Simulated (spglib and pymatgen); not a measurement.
Space group I4/mmm (No. 139); a = b = 4.2723 Å, c = 10.9612 Å, α = β = γ = 90.00°

| atom | site | symmetry | x | y | z |
|---|---|---|---|---|---|
| Eu | 2a | 4/mmm | 0.0000 | 0.0000 | 0.0000 |
| Al | 4d | -4m2 | 0.0000 | 0.5000 | 0.2500 |
| Ga | 4e | 4mm | 0.0000 | 0.0000 | 0.3859 |

How many optical modes are there at Γ, of which symmetry, and which show in IR and Raman spectra?

Point group 4/mmm, 5 atoms in the primitive cell, 15 modes. Γ = A1g + B1g + 2Eg + 3A2u + 3Eu. Acoustic: A2u + Eu. IR active: 2A2u + 2Eu. Raman active: A1g + B1g + 2Eg. Silent: none. (Labels as in phonopy's character tables, standard setting.)

Which tensor components does the point group allow?


```
Quantity                                                                                Value
------------------------  -------------------------------------------------------------------
Point group                                                                             4/mmm
Centre of inversion                                                                       yes
Chiral (Sohncke) group                                                                     no
Spontaneous polarisation                                                            forbidden
Dielectric tensor                                       2 independent; non-zero ε11, ε22, ε33
Piezoelectric tensor                                                                 all zero
Elastic tensor            6 independent; non-zero C11, C12, C13, C22, C23, C33, C44, C55, C66
```

(Cartesian frame: a along x, b in the xy plane; Voigt indices.)

Coordinates from mp-20867 of the Materials Project (computed, not measured). Worked out with spglib and pymatgen to 0.01 Å.
